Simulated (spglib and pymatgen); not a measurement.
**AgAu: one structure**

A powder of AgAu is hexagonal.

Simulated powder pattern, Ag Kα, λ = 0.560885 Å (kinematic, ideal powder, no thermal factors, no anomalous dispersion; the 18 strongest lines at most, above 1 %, up to 2θ = 30°):

```
2θ (°)  I/Imax (%)
------  ----------
6.85           9.0
12.67           28
13.72           25
14.41          100
18.71           20
22.03           20
23.10          3.1
24.29           23
25.49          4.1
26.05           24
26.43           17
27.64          3.3
29.06          5.4
```

Q: Assign Miller indices and find the cell.

A: Centring P, a = 2.935 Å, b = 2.935 Å, c = 4.697 Å, α = 90.00°, β = 90.00°, γ = 120.00°. Lines: 6.85° (0001), 12.67° (1 0 -1 0), 13.72° (0002), 14.41° (1 0 -1 1), 18.71° (1 0 -1 2), 22.03° (1 1 -2 0), 23.10° (1 1 -2 1), 24.29° (1 0 -1 3), 25.49° (2 0 -2 0), 26.05° (1 1 -2 2), 26.43° (2 0 -2 1), 27.64° (0004), 29.06° (2 0 -2 2). The structure behind the pattern has space group P-6m2 (No. 187); the lines alone need not fix it.

The structure is the DFT-relaxed one (GGA, GGA+U or r2SCAN) of Materials Project entry mp-1183227. By spglib and pymatgen, symprec 0.01 Å.
